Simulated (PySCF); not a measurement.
Gas-phase reaction: B2O3 + 2 BCl2 ⇌ B3O3Cl3 + BCl

Computed with PySCF and rigid-rotor harmonic-oscillator thermochemistry at 1 bar. The comparison is the NASA 1993 polynomial table, which mixes measured and estimated data. After a fit of one offset per element over all species, the range-separated, M06-2X, PBE0/def2-QZVP and CCSD(T)/def2-TZVPP enthalpies, where run, lie to one side of the table for BCl2 (+48 kJ/mol), B3O3Cl3 (-33 kJ/mol), BCl (+35 kJ/mol): a fault of the table's entry, another state or a shared error of the levels is possible; this was not checked at source. † marks an energy on the PBE0/def2-TZVP geometry and frequencies; other levels use their own. CCSD(T) freezes the core. Open shells (unrestricted): BCl2 (multiplicity 2); the rest are closed-shell singlets. For this reaction the table lies outside the span of B3LYP, M06-2X, MP2, r2SCAN, ωB97M-V, ωB97X-V in their largest bases here; which side is off was not settled. CCSD(T) isn't extrapolated to the basis-set limit. The table's entry may be an old estimate for B2O3, BCl2, B3O3Cl3, BCl (not checked at source). Warning, point group unlike the PBE0 one: B2O3 (PBE/def2-SVP).

```
level               ΔH°(298 K), kJ
------------------  --------------
table                       -495.3
CCSD(T)/def2-SVP†           -561.9
M06-2X/def2-TZVP†           -566.4
PBE/def2-SVP                   ___
PBE/def2-TZVP†                 ___
r2SCAN/def2-TZVP†           -512.4
ωB97M-V/def2-TZVP†             ___
```

**Question.** What belongs in the gaps?

**Answer.** 
- PBE/def2-SVP, ΔH°(298 K), kJ: -520.8
- PBE/def2-TZVP†, ΔH°(298 K), kJ: -490.7
- ωB97M-V/def2-TZVP†, ΔH°(298 K), kJ: -587.5
